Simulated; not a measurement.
Defect migration in CaMoO4 (I4_1/a): interstitial Cu, charge state +1. These are PBE, PAW (plane waves to 420 eV) values and carry that method's errors.

Cell of 96 host sites held at the relaxed PBE lattice; the Γ point alone; Fermi-Dirac width 0.01 eV, spin-restricted; finite-size errors left in. Energies are static. The charge state is imposed; whether it is stable for some Fermi level was not computed. Sites that were not tried may lie lower.

One image of a converged migration path:

```xyz
97
Lattice="10.5694 0.0000 0.0000 0.0000 10.5694 0.0000 0.0000 0.0000 11.5691" Properties=species:S:1:pos:R:3 pbc="T T T"
Ca     2.6595     2.6382    -0.0135
Ca     2.6262     7.9409    -0.0296
Ca     7.8231     2.6275    -0.0653
Ca     7.9061     7.9185    -0.0011
Ca     2.6018    -0.1134     2.7938
Ca     2.7142     5.4204     2.8723
Ca     7.8866    -0.0251     2.8648
Ca     7.8499     5.2961     2.8958
Mo    -0.0517    -0.0405    -0.0611
Mo     0.0200     5.2444     0.0452
Mo     5.2350    -0.0139    -0.0399
Mo     5.2708     5.3000    -0.0047
Mo    -0.2418     2.7110     2.5656
Mo    -0.0193     7.8677     2.8869
Mo     5.2381     2.6577     2.8996
Mo     5.2805     7.9524     2.9231
O      2.0447     4.0181     5.2037
O      1.8493     9.2723     4.8144
O      7.1609     3.9189     4.8175
O      7.1432     9.2002     4.7902
O      3.8700     1.8894     2.0142
O      3.9961     7.1966     1.9375
O      9.0340     1.7937     1.7369
O      9.2824     7.0713     1.9087
O      3.3909     1.4164     4.9808
O      3.4349     6.7313     4.8083
O      8.6609     1.3251     4.8067
O      8.7007     6.6031     4.8189
O      1.2671     3.4435     1.8347
O      1.2653     8.6573     1.9262
O      6.5102     3.4041     1.8986
O      6.5572     8.6905     1.9259
O      0.5286     1.3257     3.5168
O      0.7777     6.5926     3.8581
O      6.0088     1.3756     3.8660
O      6.0505     6.6535     3.8828
O      1.2091     0.7690     0.9030
O      1.3125     6.0607     0.9616
O      6.4626     0.7505     0.9873
O      6.5636     6.0547     0.9669
O      4.5111     3.9693     3.8729
O      4.5056     9.2691     3.8534
O      9.7102     3.8822     3.7268
O      9.7693     9.1432     3.8582
O      4.0017     4.5370     0.9925
O      3.9251     9.8019     0.9178
O      9.3635     4.3453     1.0511
O      9.2590     9.7403     0.9377
Ca    -0.0662    -0.0379     5.7733
Ca     0.0342     5.3224     5.8570
Ca     5.3313     0.0096     5.7926
Ca     5.3122     5.3137     5.8206
Ca    -0.0438     2.6518     8.7130
Ca     0.0106     7.9269     8.6809
Ca     5.3832     2.6567     8.7419
Ca     5.3010     7.9432     8.6714
Mo     2.7833     2.6249     6.1843
Mo     2.6443     7.9950     5.7889
Mo     7.9500     2.6405     5.7824
Mo     7.9319     7.9171     5.7577
Mo     2.6142     0.0459     8.6461
Mo     2.6935     5.3308     8.7433
Mo     7.9335    -0.0113     8.6753
Mo     7.9693     5.3040     8.7076
O      4.5014     1.3171    10.5851
O      4.5078     6.6070    10.6132
O      9.7449     1.2299    10.5184
O      9.7685     6.4896    10.6514
O      1.4380     4.5045     7.7816
O      1.3321     9.8025     7.7085
O      6.7281     4.5414     7.6944
O      6.6414     9.8025     7.7033
O      0.7913     4.0119    10.5947
O      0.7659     9.2384    10.5801
O      6.0642     4.0231    10.5938
O      6.0457     9.2697    10.5907
O      3.8539     0.9221     7.6488
O      3.9516     6.1169     7.7432
O      9.2051     0.7590     7.6893
O      9.2812     6.0578     7.7526
O      3.4587     4.0691     9.7477
O      3.4361     9.3603     9.6023
O      8.6990     3.9786     9.6654
O      8.6973     9.2527     9.6274
O      4.1373     3.4931     6.9675
O      3.9208     8.7803     6.7634
O      9.2937     3.4040     6.6923
O      9.2171     8.6882     6.7286
O      1.8447     1.2720     9.6779
O      1.8656     6.6202     9.6612
O      7.1391     1.2594     9.6559
O      7.1637     6.5873     9.6528
O      1.3725     1.8556     6.9540
O      1.3710     7.1874     6.7448
O      6.6812     1.8839     6.7848
O      6.6581     7.1673     6.7535
Cu     1.8677     2.6268     3.9297
```
Cell charge +1.

### Question
Which atoms (counted from 1) feel the largest forces?

### Answer

```csv
atom,element,Fx,Fy,Fz (eV/Å)
97,Cu,0.56,-0.09,-0.41
13,Mo,0.03,-0.04,0.14
57,Mo,-0.11,0.08,-0.05
29,O,0.05,0.00,0.12
17,O,-0.10,0.03,-0.04
25,O,-0.11,0.02,-0.03
33,O,0.00,-0.04,0.09
43,O,0.00,-0.01,0.09
```
